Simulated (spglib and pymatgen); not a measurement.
Eu(ZnSb)2: trigonal, a = 4.5109 Å, b = 4.5109 Å, c = 7.5225 Å, α = 90.00°, β = 90.00°, γ = 120.00°.

Question: Give the spacings of the planes (2 1 -1) and (2 1 -2) and the angle between them.

Answer: d(2 1 -1) = 1.449 Å, d(2 1 -2) = 1.374 Å, angle between normals 10.3°; both lie in the zone [-1 2 0].

Question: Compute d for (-1 1 3) and (3 3 -1) and their interplanar angle.

Answer: d(-1 1 3) = 2.110 Å, d(3 3 -1) = 0.748 Å, angle between normals 94.8°; both lie in the zone [-5 4 -3].

Question: Compute d for (0 3 -2) and (0 -1 1) and their interplanar angle.

Answer: d(0 3 -2) = 1.231 Å, d(0 -1 1) = 3.467 Å, angle between normals 171.7°; both lie in the zone [100].

The structure is the DFT-relaxed one (GGA, GGA+U or r2SCAN) of Materials Project entry mp-1069042. Analysis: spglib and pymatgen, 0.01 Å.
